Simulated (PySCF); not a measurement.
Gas-phase reaction: 2 SiHCl + Cl → SiH2Cl + SiCl2

Computed with PySCF and rigid-rotor harmonic-oscillator thermochemistry at 1 bar. † marks an energy on the PBE0/def2-TZVP geometry and frequencies; other levels use their own. MP2 freezes the core. 6-31G* has spherical d functions here. Open shells (unrestricted): Cl (multiplicity 2), SiH2Cl (multiplicity 2); the rest are closed-shell singlets. Spin-orbit splitting is ignored; it lowers the true energy and changes the entropy of Cl. SiHCl, SiH2Cl: computed as isolated molecules; such fragments, hydroxides, amides, oligomers or adducts are transient or little studied in the gas. MP2 isn't extrapolated to the basis-set limit.

MP2/def2-SVP† gives ΔH°(298 K) = -370 kJ.

**Question.** What do HF/6-31G*, PBE0/def2-TZVP, M06-2X/def2-TZVP† give?

**Answer.** HF/6-31G*: -300 kJ; PBE0/def2-TZVP: -396 kJ; M06-2X/def2-TZVP†: -386 kJ. For scale, ΔH°(298 K) is -370 kJ at this level, -375 kJ at ωB97M-V/def2-TZVP†, and runs from -446 to -300 kJ over the 20 levels computed.
